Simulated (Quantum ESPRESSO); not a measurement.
## Quadrupole interaction in Cs2LiBiF6 (changed cell)

```
CELL_PARAMETERS angstrom
      0.00000     4.49671     4.63297
      4.49671     0.00000     4.63297
      4.49671     4.49671     0.00000
ATOMIC_POSITIONS crystal
  Cs 0.75000 0.75000 0.75000
  Cs 0.25000 0.25000 0.25000
  Li 0.50000 0.50000 0.50000
  Bi 0.00000 0.00000 0.00000
  F  0.74425 0.25575 0.25575
  F  0.25575 0.74425 0.74425
  F  0.25575 0.74425 0.25575
  F  0.74425 0.25575 0.74425
  F  0.24765 0.24765 0.75235
  F  0.75235 0.75235 0.24765
```
The cell was made here from a computed Materials Project entry: strained by +2 % along the cube axis and by -1 % across it, atoms relaxed (PBE without dispersion, pw.x of a modified build of Quantum ESPRESSO, symmetry kept). The parent is Cs2LiBiF6 in Fm-3m; whether this form has been observed was not checked. Stability against distortions was not tested.

Convention: |Vzz| is the largest principal value, η_Q = (Vxx − Vyy)/Vzz, |C_Q| = |eQVzz/h|. Cores are frozen. Against all-electron runs on small test molecules, this scheme's |Vzz| missed by −6 to +4 % (−29 % in KF) on F. Bi had no test against all-electron runs. Spin–orbit coupling is left out, a limit on Bi.

Quadrupole moments taken as inputs (sizes, barn, from the tables of PySCF and pymatgen): ¹³³Cs 0.00343, ⁷Li 0.0401, ²⁰⁹Bi 0.516.

**Question.** What do the calculations give at each independent site (field gradients by the PAW reconstruction of the field gradient on a scalar-relativistic PBE ground state (Quantum ESPRESSO, JTH datasets), 22.5 Ha, k-mesh 4×4×4 through Γ)?

**Answer.** 
```tsv
site	site symmetry	Vzz (10²¹ V/m²)	η_Q	∣C_Q∣ (MHz)
Cs (atoms 1, 2)	-4m2	under 0.2	–	under 0.016 (¹³³Cs)
Li (atom 3)	4/mmm	under 0.2	–	under 0.19 (⁷Li)
Bi (atom 4)	4/mmm	-1.55	0.00	19.4 (²⁰⁹Bi)
F1 (atoms 5, 6, 7, 8)	m2m	6.26	0.04	–
F2 (atoms 9, 10)	4mm	6.03	0.00	–
```
